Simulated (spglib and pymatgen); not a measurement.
# KHg₅Br₁₁ in C2/m

Space group C2/m (No. 12); a = 12.8959 Å, b = 15.6790 Å, c = 6.9906 Å, α = γ = 90.00°, β = 118.73°

```csv
atom,site,symmetry,x,y,z
K,2a,2/m,0.0000,0.0000,0.0000
Hg,8j,1,0.3190,0.3344,0.3162
Hg,2b,2/m,0.0000,0.5000,0.0000
Br,4i,m,0.3522,0.0000,0.6098
Br,8j,1,0.0781,0.2180,0.3014
Br,2c,2/m,0.5000,0.5000,0.5000
Br,8j,1,0.2937,0.1246,0.0730
```

Task: Generate every atomic position in the conventional cell.

Result: 34 atoms, in fractional coordinates:

```
atom       x       y       z
----  ------  ------  ------
K     0.0000  0.0000  0.0000
K     0.5000  0.5000  0.0000
Hg    0.1810  0.1656  0.6838
Hg    0.1810  0.8344  0.6838
Hg    0.3190  0.3344  0.3162
Hg    0.3190  0.6656  0.3162
Hg    0.6810  0.3344  0.6838
Hg    0.6810  0.6656  0.6838
Hg    0.8190  0.1656  0.3162
Hg    0.8190  0.8344  0.3162
Hg    0.0000  0.5000  0.0000
Hg    0.5000  0.0000  0.0000
Br    0.1478  0.5000  0.3902
Br    0.3522  0.0000  0.6098
Br    0.6478  0.0000  0.3902
Br    0.8522  0.5000  0.6098
Br    0.0781  0.2180  0.3014
Br    0.0781  0.7820  0.3014
Br    0.4219  0.2820  0.6986
Br    0.4219  0.7180  0.6986
Br    0.5781  0.2820  0.3014
Br    0.5781  0.7180  0.3014
Br    0.9219  0.2180  0.6986
Br    0.9219  0.7820  0.6986
Br    0.0000  0.0000  0.5000
Br    0.5000  0.5000  0.5000
Br    0.2063  0.3754  0.9270
Br    0.2063  0.6246  0.9270
Br    0.2937  0.1246  0.0730
Br    0.2937  0.8754  0.0730
Br    0.7063  0.1246  0.9270
Br    0.7063  0.8754  0.9270
Br    0.7937  0.3754  0.0730
Br    0.7937  0.6246  0.0730
```

Coordinates from mp-1211303 of the Materials Project (computed, not measured). By spglib and pymatgen, symprec 0.01 Å.
